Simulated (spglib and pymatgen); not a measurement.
This cell was written in a non-standard basis with a shifted origin.

```cif
data_B3Ca4LaO10
_chemical_formula_sum 'B3 Ca4 La1 O10'
_space_group_name_H-M_alt 'P 1'
_space_group_IT_number 1
_cell_length_a 10.09981
_cell_length_b 9.62559
_cell_length_c 16.22993
_cell_angle_alpha 90.000
_cell_angle_beta 36.537
_cell_angle_gamma 54.845
loop_
_space_group_symop_operation_xyz
  'x, y, z'
loop_
_atom_site_label
_atom_site_type_symbol
_atom_site_fract_x
_atom_site_fract_y
_atom_site_fract_z
_atom_site_occupancy
B1 B 0.73704 0.08106 0.16994 1
B2 B 0.73704 0.08106 0.77754 1
B3 B 0.63824 0.55896 0.02314 1
Ca1 Ca 0.94044 0.29586 0.05314 1
Ca2 Ca 0.94044 0.29586 0.69094 1
Ca3 Ca 0.86964 0.70356 0.79324 1
Ca4 Ca 0.86964 0.70356 0.02164 1
La1 La 0.82684 0.07916 0.92884 1
O1 O 0.34924 0.13986 0.16764 1
O2 O 0.34904 0.28496 0.43894 1
O3 O 0.17504 0.11746 0.75474 1
O4 O 0.43844 0.57706 0.79244 1
O5 O 0.43864 0.37216 0.27114 1
O6 O 0.43844 0.57706 0.45364 1
O7 O 0.34904 0.28496 0.89654 1
O8 O 0.37404 0.77586 0.22974 1
O9 O 0.37404 0.77586 0.08074 1
O10 O 0.43864 0.37216 0.97474 1
```

**Question.** Reduce this cell to its standard setting and name the space group.

**Answer.** Monoclinic, point group m, Pearson symbol mS36; the primitive cell holds 18 atoms. Sites, in one of the equivalent choices of origin:

Space group Cm (No. 8); a = 8.2108 Å, b = 16.2299 Å, c = 3.6555 Å, α = γ = 90.00°, β = 101.41°

| atom | site | symmetry | x | y | z |
|---|---|---|---|---|---|
| Ca | 4b | 1 | 0.2779 | 0.1811 | 0.6707 |
| Ca | 4b | 1 | 0.1502 | 0.3858 | 0.3338 |
| La | 2a | m | 0.0044 | 0.0000 | 0.0010 |
| B | 4b | 1 | 0.4614 | 0.3038 | 0.0889 |
| B | 2a | m | 0.3899 | 0.0000 | 0.7098 |
| O | 4b | 1 | 0.4713 | 0.2288 | 0.2730 |
| O | 4b | 1 | 0.1033 | 0.1482 | 0.0962 |
| O | 4b | 1 | 0.3081 | 0.3306 | 0.8915 |
| O | 2a | m | 0.3263 | 0.5000 | 0.4179 |
| O | 4b | 1 | 0.4747 | 0.0745 | 0.7571 |
| O | 2a | m | 0.2168 | 0.0000 | 0.6145 |

Coordinates from mp-6076 of the Materials Project (computed, not measured). Worked out with spglib and pymatgen to 0.01 Å.
